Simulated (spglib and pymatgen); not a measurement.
**Ba(LuSe2)2 in Pnma**

Space group Pnma (No. 62); a = 12.696 Å, b = 4.116 Å, c = 14.916 Å, α = β = γ = 90.00°

```
atom  site  symmetry       x       y       z
----  ----  --------  ------  ------  ------
Ba      4c       .m.  0.2397  0.7500  0.3342
Lu      4c       .m.  0.0612  0.7500  0.1091
Lu      4c       .m.  0.4201  0.2500  0.0992
Se      4c       .m.  0.2050  0.2500  0.1562
Se      4c       .m.  0.1223  0.2500  0.4752
Se      4c       .m.  0.0261  0.2500  0.7164
Se      4c       .m.  0.4155  0.2500  0.4250
```

### Question
Generate every atomic position in the conventional cell.

### Answer
28 atoms, in fractional coordinates:

```csv
atom,x,y,z
Ba,0.2397,0.7500,0.3342
Ba,0.2603,0.2500,0.8342
Ba,0.7397,0.7500,0.1658
Ba,0.7603,0.2500,0.6658
Lu,0.0612,0.7500,0.1091
Lu,0.4388,0.2500,0.6091
Lu,0.5612,0.7500,0.3909
Lu,0.9388,0.2500,0.8909
Lu,0.0799,0.7500,0.5992
Lu,0.4201,0.2500,0.0992
Lu,0.5799,0.7500,0.9008
Lu,0.9201,0.2500,0.4008
Se,0.2050,0.2500,0.1562
Se,0.2950,0.7500,0.6562
Se,0.7050,0.2500,0.3438
Se,0.7950,0.7500,0.8438
Se,0.1223,0.2500,0.4752
Se,0.3777,0.7500,0.9752
Se,0.6223,0.2500,0.0248
Se,0.8777,0.7500,0.5248
Se,0.0261,0.2500,0.7164
Se,0.4739,0.7500,0.2164
Se,0.5261,0.2500,0.7836
Se,0.9739,0.7500,0.2836
Se,0.0845,0.7500,0.9250
Se,0.4155,0.2500,0.4250
Se,0.5845,0.7500,0.5750
Se,0.9155,0.2500,0.0750
```

Coordinates from mp-1192674 of the Materials Project (computed, not measured). Analysis: spglib and pymatgen, 0.01 Å.
